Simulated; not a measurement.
Some atoms of an NVE trajectory of AlN (zinc blende; a metastable form), cell Al32N32, begun in the crystal structure [in the run: it stayed crystalline; mean temperature 2425 K (target 2580 K); density 2.99 g/cm³, volume +8 % from the start crystal's; mean pressure -1.4 GPa against a target of 0]; time step 1.0 fs, velocity Verlet. The numbers are results of PBE (plane waves, PAW), not measurements. On the run's last frame a denser k-mesh moved the forces by 0.029 eV/Å rms, the static pressure by 0.22 GPa and the free energy by -15 meV/atom, which is about how far such values are converged.

```
atom  mass (u)                 x y z (Å)                      v (Å/fs)                F (eV/Å)
----  --------  ------------------------  ----------------------------  ----------------------
Al29    26.982   2.00288 3.74040 6.04763   0.004765 0.001547 -0.010310   0.6268 -6.3698 0.2823
Al47    26.982   6.64376 1.17965 4.02347  -0.001143 -0.004587 0.004181  -0.1511 0.8643 -0.5954
N50     14.007   5.43336 4.51031 2.81536  -0.000966 -0.004236 0.024110   2.2496 1.4013 -0.8950
Al55    26.982  6.54565 5.58581 -0.47338   0.016501 -0.001252 0.003018  -0.6188 0.9061 -1.1740
```

**Question.** Give their positions one step later.

**Answer.** x' = x + vΔt + FΔt²/(2m), with 1 eV/(Å·u) = 0.0096485 Å/fs².
```tsv
atom	x' y' z' (Å)
Al29	2.00776 3.74081 6.03737
Al47	6.64259 1.17522 4.02754
N50	5.43317 4.50656 2.83917
Al55	6.56204 5.58472 -0.47057
```
